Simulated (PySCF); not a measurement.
Gas-phase reaction: Mg + Br₂ ⇌ MgBr₂

Energies from PySCF, thermal terms from the rigid-rotor harmonic-oscillator model, ideal gas at 1 bar. The comparison is the NASA 1993 polynomial table, which mixes measured and estimated data. S°(298 K) at PBE0/def2-TZVP differs from the NASA 1993 table for MgBr₂ (-5 J/mol/K); whether the harmonic model or the table's entry is off was not settled. † marks an energy on the PBE0/def2-TZVP geometry and frequencies; other levels use their own. CCSD(T) freezes the core. 6-31G* has spherical d functions here. All species are closed-shell singlets. B3LYP is the form with VWN-RPA correlation. For Mg the outer core is correlated in a valence basis, which is rough. Br: all electrons, no relativistic terms. CCSD(T) isn't extrapolated to the basis-set limit; its ΔH°(298 K) is -477.9 kJ in def2-SVP and -463.8 kJ in def2-TZVPP. The harmonic model lacks anharmonicity and excited electronic states, which grow with temperature; levels with a mode under 35 cm⁻¹ are left out. Soft modes under 120 cm⁻¹ make the harmonic entropy rough for MgBr₂. The table's entry may be an old estimate for MgBr₂ (not checked at source).

```json
[
 {"level": "table", "ΔH°(298 K), kJ": "-480.9", "minus table": "-", "ΔG°(1800 K), kJ": "-318.5"},
 {"level": "B3LYP/6-31G*", "ΔH°(298 K), kJ": "-453.3", "minus table": "27.6", "ΔG°(1800 K), kJ": "-280.8"},
 {"level": "BLYP/def2-TZVP†", "ΔH°(298 K), kJ": "-426.4", "minus table": "54.5", "ΔG°(1800 K), kJ": "-255.3"},
 {"level": "CCSD(T)/def2-SVP†", "ΔH°(298 K), kJ": "-477.9", "minus table": "3.0", "ΔG°(1800 K), kJ": "-306.8"},
 {"level": "HF/6-31G*", "ΔH°(298 K), kJ": "-502.8", "minus table": "-21.9", "ΔG°(1800 K), kJ": "-329.6"},
 {"level": "M06-2X/def2-TZVP†", "ΔH°(298 K), kJ": "-464.9", "minus table": "16.0", "ΔG°(1800 K), kJ": "-293.8"},
 {"level": "PBE/def2-SVP", "ΔH°(298 K), kJ": "-448.9", "minus table": "32.0", "ΔG°(1800 K), kJ": "-273.3"},
 {"level": "PBE/def2-TZVP†", "ΔH°(298 K), kJ": "-438.6", "minus table": "42.3", "ΔG°(1800 K), kJ": "-267.5"},
 {"level": "PBE0/def2-QZVP†", "ΔH°(298 K), kJ": "-465.1", "minus table": "15.8", "ΔG°(1800 K), kJ": "-294.0"},
 {"level": "PBE0/def2-SVP†", "ΔH°(298 K), kJ": "-473.5", "minus table": "7.4", "ΔG°(1800 K), kJ": "-302.4"},
 {"level": "r2SCAN/def2-TZVP†", "ΔH°(298 K), kJ": "-494.7", "minus table": "-13.8", "ΔG°(1800 K), kJ": "-323.6"},
 {"level": "ωB97X-V/def2-TZVP†", "ΔH°(298 K), kJ": "-481.6", "minus table": "-0.7", "ΔG°(1800 K), kJ": "-310.5"}
]
```
